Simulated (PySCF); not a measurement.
Gas-phase reaction: 3 SiH2(NH2)2 + 3 SiH4 = 6 NH3 + 2 c-Si3H6

Computed with PySCF and rigid-rotor harmonic-oscillator thermochemistry at 1 bar. † marks an energy on the PBE0/def2-TZVP geometry and frequencies; other levels use their own. 6-31G* has spherical d functions here. All species are closed-shell singlets. B3LYP is the form with VWN-RPA correlation. No R ln 2 is added for the mirror-image form of SiH2(NH2)2. SiH2(NH2)2, c-Si3H6: computed as isolated molecules; such fragments, hydroxides, amides, oligomers or adducts are transient or little studied in the gas. The harmonic model lacks anharmonicity and excited electronic states, which grow with temperature; levels with a mode under 35 cm⁻¹ are left out. Internal rotation in SiH2(NH2)2 is treated as a harmonic vibration of one conformer, which makes the entropy rough.

```tsv
level	ΔE electronic, kJ	ΔH°(298 K), kJ	ΔS°(298 K), J/K	ΔG°(1400 K), kJ
B3LYP/def2-TZVP†	600	628	287	243
HF/6-31G*	678	711	274	342
HF/def2-TZVP†	720	747	287	362
PBE0/def2-TZVP	522	550	287	165
ωB97M-V/def2-TZVP†	624	652	287	267
```
ΔH° is lowest at PBE0/def2-TZVP and highest at HF/def2-TZVP†. No reference value is set beside these.
